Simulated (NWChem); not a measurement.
|  | SMILES | formula | geometry optimised at |
|---|---|---|---|
| A | C[O][Ge][NH2] | CH5GeNO, singlet | PBE-D3(BJ)/def2-SVP |
| B | O=C=N[SiH2]CF | C2H4FNOSi | PBE0/def2-SVP |
| C | C(=C/[SiH2]F)/C#N | C3H4FNSi | B3LYP/6-31G* (spherical d) |
| D | N[Si]N | SiN2H4, singlet | PBE-D3(BJ)/def2-SVP |

Rank by dipole moment, lowest first, as NWChem gives it at Hartree-Fock/6-31G*. Flexible species stand in one conformer each, which need not be the lowest.

D (2.21 D), A (2.56 D), C (2.98 D), B (3.31 D)
